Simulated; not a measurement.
DFT, PBE, plane waves, the program's default PAW files: Au(111) slab of 6 layers, 1x1, C adatom, atoms displaced (Au6C), unrelaxed, 7 atoms. Basis and mesh were picked for this test and aren't claimed converged.

| Quantity | Result |
|---|---|
| cell | 2.88, 2.88, 23.37 Å; 90, 90, 60° |
| distance to the nearest atom | 2.09 to 2.87 Å |
| task | single point |
| k mesh | 10×10×1 |
| hamiltonian.xc | pbe |
| kind of files | paw |
| scf.occupations.method | fermi_dirac |
| scf.occupations.width | 0.2 eV |
| scf.initial_density.chi_scale | 0.1 |
| output.forces | true |
| binding of workers (--pin) | off |
| k-point pools (--kpoint-pools) | 1 |
| memory maximum (--max-ram) | 8GiB |
| accuracy | medium (default) |
| basis.precision | auto (default) |
| basis.xc_grid | 2 (default) |
| scf.eigensolver.kind | auto (default) |
| scf.convergence.dr2_threshold | 1e-07 (default) |
| scf.lower_state_search | light (default) |
| k-points after symmetry | 52 |
| bands at the start | 69 |
| electrons | 118 |
| plane waves at Γ | 3295 |
| cutoff (eV) | 420 |
| FFT grid | 20×20×160 |
| symmetry operations | 1 |

Settings of this run: scf.mixing.algorithm = auto, scf.mixing.preconditioner = none, scf.algorithm = auto; 4 threads.

```
iteration  dr2 (eV)     Hψ
---------  --------  -----
1            4.33e1  13426
2            6.97e3  28474
3            3.36e2  18937
4            4.48e1   6563
5            1.49e1   5926
6            8.01e1   9438
7            5.02e1   7190
8            3.63e1   4391
9            9.95e0   5022
10          2.00e-1   4972
11          2.31e-1   5368
12          1.63e-2   3642
13           1.33e0   5519
14          1.06e-1   5071
15          1.99e-3   3786
16          2.34e-4   4068
17          4.81e-5   4573
18          4.50e-5   4761
19          8.88e-6   3585
20          5.27e-7   3843
21          2.60e-7   5312
22          8.78e-7   3751
23          3.12e-7   3588
24          1.12e-7   3625
25          4.07e-9  10495
```

It converged after 25 SCF iterations (all cycles of the run, searches included).

Task: Which change of one setting makes this cycle converge in far fewer steps?

Result: This is not unique; one that fits is scf.mixing.preconditioner = auto (default) (11 SCF iterations (all cycles of the run, searches included)) or scf.mixing.preconditioner = ldos (11 SCF iterations (all cycles of the run, searches included)), all else kept. The other changes of this size gave: scf.mixing.preconditioner = local_kerker (17); scf.mixing.algorithm = broyden (20); scf.mixing.preconditioner = kerker_dos (21); scf.mixing.preconditioner = kerker (25). The first change moves the result by: energy under 0.001 meV/atom, forces (largest component) 0.093 meV/Å. Counts are of single runs.

Keys are those of the program.
